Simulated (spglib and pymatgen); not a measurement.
Cr2GeC: a form to analyse

```yaml
crystal:
  lattice:
    - [2.98202, 0.00000, 0.00000]
    - [-1.49101, 2.58251, 0.00000]
    - [0.00000, 0.00000, 12.21743]
  atoms:
    - { symbol: Cr, position: [0.66667, 0.33333, 0.58878] }
    - { symbol: Cr, position: [0.33333, 0.66667, 0.41122] }
    - { symbol: Cr, position: [0.33333, 0.66667, 0.08878] }
    - { symbol: Cr, position: [0.66667, 0.33333, 0.91122] }
    - { symbol: Ge, position: [0.66667, 0.33333, 0.25000] }
    - { symbol: Ge, position: [0.33333, 0.66667, 0.75000] }
    - { symbol: C, position: [0.00000, 0.00000, 0.50000] }
    - { symbol: C, position: [0.00000, 0.00000, 0.00000] }
```

Problem. Give the reciprocal lattice vectors (with 2π) and the volume of the Brillouin zone.

Solution. rows in 1/Å:
```
2.1070  1.2165  0.0000
0.0000  2.4330  0.0000
0.0000  0.0000  0.5143
```

Zone volume 2.636 Å⁻³.

Problem. How many irreducible k-points remain of a Γ-centred 12×12×2 mesh, with time reversal?

Solution. 38 of 288.

Structure: Materials Project mp-19821, relaxed with DFT. By spglib and pymatgen, symprec 0.01 Å.
